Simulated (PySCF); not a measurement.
Gas-phase reaction: 2 H2S + C4H8 (isobutene) = 2 (CH3)2S

Method: PySCF energies plus ideal-gas RRHO corrections (1 bar). † marks an energy on the PBE0/def2-TZVP geometry and frequencies; other levels use their own. MP2 freezes the core. All species are closed-shell singlets. MP2 isn't extrapolated to the basis-set limit; its ΔH°(298 K) is 6.4 kJ in def2-SVP and -23.9 kJ in def2-TZVPP. The harmonic model lacks anharmonicity and excited electronic states, which grow with temperature; levels with a mode under 35 cm⁻¹ are left out. Internal rotation in C4H8 (isobutene), (CH3)2S is treated as a harmonic vibration of one conformer, which makes the entropy rough.

| level | ΔE electronic, kJ | ΔH°(298 K), kJ | ΔS°(298 K), J/K | ΔG°(600 K), kJ |
|---|---|---|---|---|
| HF/def2-TZVP† | -27 | 1 | -135 | 83 |
| M06-2X/def2-TZVP† | -63 | -34 | -135 | 47 |
| MP2/def2-SVP† | -22 | 6 | -135 | 88 |
| PBE/def2-TZVP† | -60 | -31 | -135 | 50 |
| PBE0/def2-TZVP | -66 | -37 | -135 | 45 |
| LDA/def2-TZVP† | -77 | -48 | -135 | 34 |
| ωB97M-V/def2-TZVP† | -55 | -26 | -135 | 55 |
| ωB97X-V/def2-TZVP† | -64 | -36 | -135 | 46 |
ΔH° is lowest at LDA/def2-TZVP† and highest at MP2/def2-SVP†. No reference value is set beside these.
